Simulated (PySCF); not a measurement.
Gas-phase reaction: C2Cl4 → CCl3 + CCl

Method: PySCF energies plus ideal-gas RRHO corrections (1 bar). The comparison is the NASA 1993 polynomial table, which mixes measured and estimated data. After a fit of one offset per element over all species, the range-separated, M06-2X, PBE0/def2-QZVP and CCSD(T)/def2-TZVPP enthalpies, where run, lie to one side of the table for CCl (-67 kJ/mol): a fault of the table's entry, another state or a shared error of the levels is possible; this was not checked at source. † marks an energy on the PBE0/def2-TZVP geometry and frequencies. CCSD(T) freezes the core. Open shells (unrestricted): CCl3 (multiplicity 2), CCl (multiplicity 2, electronic degeneracy 4); the rest are closed-shell singlets. Spin-orbit splitting is ignored; it lowers the true energy and changes the entropy of CCl. For this reaction the table lies outside the span of B3LYP, CCSD(T), M06-2X, MP2, PBE0, r2SCAN, ωB97M-V, ωB97X-V in their largest bases here; which side is off was not settled. CCSD(T) isn't extrapolated to the basis-set limit; its ΔH°(298 K) is 521.0 kJ in def2-SVP and 513.0 kJ in def2-TZVPP. The harmonic model lacks anharmonicity and excited electronic states, which grow with temperature; levels with a mode under 35 cm⁻¹ are left out. Soft modes under 120 cm⁻¹ make the harmonic entropy rough for C2Cl4. The table's entry may be an old estimate for C2Cl4, CCl3, CCl (not checked at source).

log10 K (1 bar standard state):

| T (K) | table | BLYP/def2-TZVP† | CCSD(T)/def2-TZVPP† | PBE/def2-TZVP† |
|---|---|---|---|---|
| 800 | -29.4 | -21.1 | -23.8 | -23.8 |
| 1200 | -16.5 | -10.9 | -12.7 | -12.7 |
| 1600 | -10.2 | -5.8 | -7.2 | -7.2 |
| 1800 | -8.0 | -4.2 | -5.4 | -5.4 |
| 2500 | -3.3 | -0.5 | -1.3 | -1.3 |
Ten kJ in ΔG° is worth 0.65 decades in K at 800 K and 0.21 at 2500 K.
